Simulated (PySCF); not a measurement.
Gas-phase reaction: SiBr₂ + 4 Si₂H₅ ⇌ 2 HBr + 3 c-Si₃H₆

Computed with PySCF (xtb for GFN2) and rigid-rotor harmonic-oscillator thermochemistry at 1 bar. † marks an energy on the PBE0/def2-TZVP geometry and frequencies; other levels use their own. MP2 and CCSD(T) freeze the core. 6-31G* has spherical d functions here. Open shells (unrestricted): Si₂H₅ (multiplicity 2); the rest are closed-shell singlets. GFN2 has no spin-polarisation term. B3LYP is the form with VWN-RPA correlation. Br: all electrons, no relativistic terms. Si₂H₅, c-Si₃H₆: computed as isolated molecules; such fragments, hydroxides, amides, oligomers or adducts are transient or little studied in the gas. MP2 isn't extrapolated to the basis-set limit. CCSD(T) isn't extrapolated to the basis-set limit.

| level | ΔH°(298 K), kJ |
|---|---|
| B3LYP/6-31G* | -79 |
| BLYP/def2-TZVP† | -82 |
| CCSD(T)/def2-TZVPP† | [?] |
| GFN2-xTB | [?] |
| HF/6-31G* | 98 |
| MP2/def2-TZVPP† | -143 |
| PBE0/def2-QZVP† | -153 |
| r2SCAN/def2-TZVP† | [?] |
| LDA/def2-TZVP† | [?] |
| ωB97M-V/def2-TZVP† | -142 |
| ωB97X-V/def2-TZVP† | -171 |

Question: What belongs in the gaps?

Answer: 
- CCSD(T)/def2-TZVPP†, ΔH°(298 K), kJ: -142
- GFN2-xTB, ΔH°(298 K), kJ: 227
- r2SCAN/def2-TZVP†, ΔH°(298 K), kJ: -132
- LDA/def2-TZVP†, ΔH°(298 K), kJ: -252
